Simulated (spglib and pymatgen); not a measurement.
```
CELL_PARAMETERS angstrom
      5.74054     0.00000     0.00000
      0.45319     7.16170     0.00000
      0.07931     1.55933     7.61640
ATOMIC_POSITIONS crystal
  Ba 0.76300 0.76450 0.56150
  Ba 0.23700 0.23550 0.43850
  Cd 0.78910 0.65260 0.09900
  Cd 0.21090 0.34740 0.90100
  P  0.28120 0.83150 0.90450
  P  0.71880 0.16850 0.09550
  P  0.28040 0.73350 0.29680
  P  0.71960 0.26650 0.70320
  O  0.52600 0.73920 0.88110
  O  0.47400 0.26080 0.11890
  O  0.23160 0.02660 0.78930
  O  0.76840 0.97340 0.21070
  O  0.09230 0.68730 0.89210
  O  0.90770 0.31270 0.10790
  O  0.50860 0.60650 0.30960
  O  0.49140 0.39350 0.69040
  O  0.93260 0.39080 0.68620
  O  0.06740 0.60920 0.31380
  O  0.73290 0.12810 0.89560
  O  0.26710 0.87190 0.10440
  O  0.72930 0.13850 0.56850
  O  0.27070 0.86150 0.43150
```

Q: Compute the reciprocal basis b1, b2, b3 (a_i·b_j = 2π δ_ij).

A: rows in 1/Å:
```
 1.0945  -0.0693   0.0028
 0.0000   0.8773  -0.1796
 0.0000   0.0000   0.8250
```

Zone volume 0.7922 Å⁻³.

Q: How many irreducible k-points remain of a Γ-centred 6×6×6 mesh, with time reversal?

A: 112 of 216.

Coordinates from mp-6695 of the Materials Project (computed, not measured). Analysis: spglib and pymatgen, 0.01 Å.
